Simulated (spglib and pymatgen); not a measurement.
## Tb$_{2}$Hf$_{3}$Si$_{4}$: a form to analyse

Space group P4₁2₁2 (No. 92); a = b = 7.268 Å, c = 13.341 Å, α = β = γ = 90.00°

| atom | site | symmetry | x | y | z |
|---|---|---|---|---|---|
| Tb | 8b | 1 | 0.6566 | 0.0051 | 0.2853 |
| Hf | 4a | ..2 | 0.1750 | 0.1750 | 0.0000 |
| Hf | 8b | 1 | 0.4959 | 0.3523 | 0.1235 |
| Si | 8b | 1 | 0.3610 | 0.2963 | 0.3160 |
| Si | 8b | 1 | 0.2959 | 0.0493 | 0.1857 |

Primitive lattice vectors (Å):
```
 7.2683   0.0000   0.0000
 0.0000   7.2683   0.0000
 0.0000   0.0000  13.3415
```

Give the reciprocal lattice vectors (with 2π) and the volume of the Brillouin zone.

rows in 1/Å:
```
0.8645  0.0000  0.0000
0.0000  0.8645  0.0000
0.0000  0.0000  0.4710
```

Zone volume 0.3519 Å⁻³.

Reduce the Γ-centred 4×4×2 Monkhorst–Pack mesh by symmetry and time reversal: how many points are left?

12 of 32.

Coordinates from mp-1208581 of the Materials Project (computed, not measured). (spglib and pymatgen; tolerance 0.01 Å.)
